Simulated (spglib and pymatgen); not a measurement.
Simulated powder pattern, Fe Kα, λ = 1.93735 Å (kinematic, ideal powder, no thermal factors, no anomalous dispersion; the 14 strongest lines at most, above 1 %, up to 2θ = 90°):

```tsv
2θ (°)	I/Imax (%)
27.63	88
38.93	96
40.02	100
47.47	10
49.32	33
57.06	42
63.78	43
65.31	18
69.76	15
71.96	38
72.69	20
83.58	6.0
86.36	19
88.75	14
```

**Question.** Which structure gives this pattern?
(A) FeBiO3, R3m, hexagonal axes (No. 160), a = b = 5.6624 Å, c = 7.2198 Å, α = β = 90.00°, γ = 120.00°
(B) BiBrO, P4/nmm, origin choice 1 (No. 129), a = b = 3.9278 Å, c = 8.3943 Å, α = β = γ = 90.00°
(C) VBiO4, I4₁/a, origin choice 1 (No. 88), a = b = 5.1221 Å, c = 11.5921 Å, α = β = γ = 90.00°
(D) BiClO, P4/nmm, origin choice 1 (No. 129), a = b = 3.8934 Å, c = 7.4932 Å, α = β = γ = 90.00°

**Answer.** A, FeBiO3, R3m, hexagonal axes (No. 160), a = b = 5.6624 Å, c = 7.2198 Å, α = β = 90.00°, γ = 120.00°

Other candidates: BiClO, DFT-relaxed, Materials Project mp-22939; BiBrO, DFT-relaxed, Materials Project mp-23072; VBiO4, DFT-relaxed, Materials Project mp-23044.

Coordinates from mp-22949 of the Materials Project (computed, not measured). (spglib and pymatgen; tolerance 0.01 Å.)
